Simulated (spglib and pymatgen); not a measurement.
## Hf5Sn3: a form to analyse

Given:

```
Hf5Sn3
1.0
    8.39460     0.00000     0.00000
   -4.19730     7.26994     0.00000
    0.00000     0.00000     5.70588
Hf Sn
10 6
Cartesian
  0.00000   4.84662   0.00000
  4.19730   2.42331   0.00000
  4.19730   2.42331   2.85294
  0.00000   4.84662   2.85294
  6.33062   0.00000   4.27941
  2.06398   0.00000   1.42647
  3.16531   5.48248   1.42647
  1.03199   1.78746   4.27941
 -3.16531   5.48248   4.27941
 -1.03199   1.78746   1.42647
  3.29572   0.00000   4.27941
  5.09888   0.00000   1.42647
  1.64786   2.85418   1.42647
  2.54944   4.41576   4.27941
 -1.64786   2.85418   4.27941
 -2.54944   4.41576   1.42647
```

Find the space group, the conventional cell and the occupied Wyckoff positions.

Hexagonal, point group 6/mmm, Pearson symbol hP16; the primitive cell holds 16 atoms. Sites, in one of the equivalent choices of origin:

Space group P6₃/mcm (No. 193); a = b = 8.3946 Å, c = 5.7059 Å, α = β = 90.00°, γ = 120.00°

```csv
atom,site,symmetry,x,y,z
Hf,4d,3.2,0.3333,0.6667,0.0000
Hf,6g,m2m,0.2459,0.2459,0.7500
Sn,6g,m2m,0.3926,0.3926,0.2500
```

Coordinates from mp-21104 of the Materials Project (computed, not measured). By spglib and pymatgen, symprec 0.01 Å.
